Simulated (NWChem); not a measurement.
Species: CH₃ClO₃Si; SMILES O[Si]1(Cl)OCO1

```xyz
9

O      1.8876    -0.3875     0.0000
Si     0.2997    -0.0236     0.0000
Cl    -0.6518    -1.8143     0.0000
O     -0.2693     1.1082    -1.1006
C     -0.7224     1.8874     0.0000
O     -0.2693     1.1082     1.1006
H      2.5054     0.3513     0.0000
H     -0.2550     2.8881     0.0000
H     -1.8227     1.9779     0.0000
```
Atoms are numbered in this order, from 1.

Computed with NWChem. Pople sets run with spherical d functions. Medium grid unless said otherwise, to which SCAN and Minnesota functionals are sensitive. Coordinates come from a PBE0/def2-SVP optimisation.

Problem. Among these, which level gives the highest value of “dipole (D)”?
A. M06-2X/6-31G*
B. PBE/6-31G*
C. LC-wPBE (HJS exchange hole, range parameter 0.4 per bohr)/6-31G*
D. LC-BLYP (range parameter 0.33 per bohr)/6-31G*

Solution. C, LC-wPBE (HJS exchange hole, range parameter 0.4 per bohr)/6-31G*. Values: PBE/6-31G* 2.39; LC-BLYP (range parameter 0.33 per bohr)/6-31G* 2.54; M06-2X/6-31G* 2.55; LC-wPBE (HJS exchange hole, range parameter 0.4 per bohr)/6-31G* 2.63
